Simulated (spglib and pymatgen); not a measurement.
Tb(NiGe)2: tetragonal, a = 4.0463 Å, b = 4.0463 Å, c = 9.7019 Å, α = 90.00°, β = 90.00°, γ = 90.00°.

Task: Compute d for (3 -2 3) and (-1 -2 3) and their interplanar angle.

Result: d(3 -2 3) = 1.060 Å, d(-1 -2 3) = 1.579 Å, angle between normals 74.8°; both lie in the zone [0 -3 -2].

Task: Give the spacings of the planes (1 -1 1) and (3 -2 0) and the angle between them.

Result: d(1 -1 1) = 2.744 Å, d(3 -2 0) = 1.122 Å, angle between normals 19.9°; both lie in the zone [231].

Task: Give the spacings of the planes (201) and (321) and the angle between them.

Result: d(201) = 1.981 Å, d(321) = 1.115 Å, angle between normals 33.6°; both lie in the zone [-2 1 4].

Coordinates from mp-3329 of the Materials Project (computed, not measured). (spglib and pymatgen; tolerance 0.01 Å.)
